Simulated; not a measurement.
A run for the program: R-SVWN5/def2-TZVPP on C5H12 (SMILES CCC(C)C), a point of a torsion scan.

Input for the program:
```yaml
crystal:
  periodic: [false, false, false]
  atoms:
    - {symbol: C, position_ang: [1.63473919, 0.83914236, 0.06520870]}
    - {symbol: C, position_ang: [0.73163243, 0.21937269, 1.12654681]}
    - {symbol: C, position_ang: [-0.59000572, -0.39822804, 0.61417923]}
    - {symbol: C, position_ang: [-0.57788706, -0.73835079, -0.87484330]}
    - {symbol: C, position_ang: [-1.75502177, 0.55539279, 0.89040730]}
    - {symbol: H, position_ang: [2.51157726, 1.27069558, 0.54420011]}
    - {symbol: H, position_ang: [1.97294872, 0.09603483, -0.65055679]}
    - {symbol: H, position_ang: [1.12189866, 1.63376966, -0.47207834]}
    - {symbol: H, position_ang: [0.49653093, 0.97723750, 1.87555274]}
    - {symbol: H, position_ang: [1.30884618, -0.55983058, 1.63214645]}
    - {symbol: H, position_ang: [-0.77285759, -1.32207384, 1.17300576]}
    - {symbol: H, position_ang: [-0.47453577, 0.15791791, -1.47935887]}
    - {symbol: H, position_ang: [-1.51346305, -1.22403877, -1.14574060]}
    - {symbol: H, position_ang: [0.23478057, -1.42021392, -1.11487636]}
    - {symbol: H, position_ang: [-1.59591229, 1.50288471, 0.37961572]}
    - {symbol: H, position_ang: [-1.85138891, 0.75057905, 1.95639278]}
    - {symbol: H, position_ang: [-2.69187025, 0.12980014, 0.53671506]}
basis:
  gaussian:
    orbitals: def2-TZVPP
hamiltonian:
  xc: {name: SVWN5}
scf: {lower_state_search: off}
```

It printed:

```
WARN dft: RAYON_NUM_THREADS=2 ignored (pool sized by the plan → 2); use --threads N
Functional definition: SVWN5
these checks for a lower state are left out or cut short: stability, starts, cluster_reference, orbital_swaps, neighbouring_geometries, increment
integrals: 0.28 GiB planned
1608 factors; their error is unknown
mean field: 2.23 GiB planned
mean field evaluation 1: about -5307.1352 eV, gradient 1.0e2 eV
mean field evaluation 2: about -5252.4498 eV, gradient 1.7e2 eV
mean field evaluation 4: about -5331.2459 eV, gradient 1.5e1 eV
mean field evaluation 8: about -5331.7249 eV, gradient 2.5e-1 eV
mean field evaluation 16: about -5331.6761 eV, gradient 2.4e-4 eV
mean field -5331.67613728 eV, -195.9354841053 hartree, gradient 3.8e-6 eV, S^2 0.000000; 0 other end points of the search recorded, 0 dependent functions left out
reference -5331.67618278 eV, -195.9354857772 hartree; 21, 21 occupied and 302, 302 virtual orbitals, 1608 factors
Total energy: -5331.67618278 eV, -195.9354857772 hartree
Checks for a lower state left out: stability, starts, cluster_reference, orbital_swaps, neighbouring_geometries, increment
```

The run converged.

Cost: about 6 core-seconds (a rough figure).
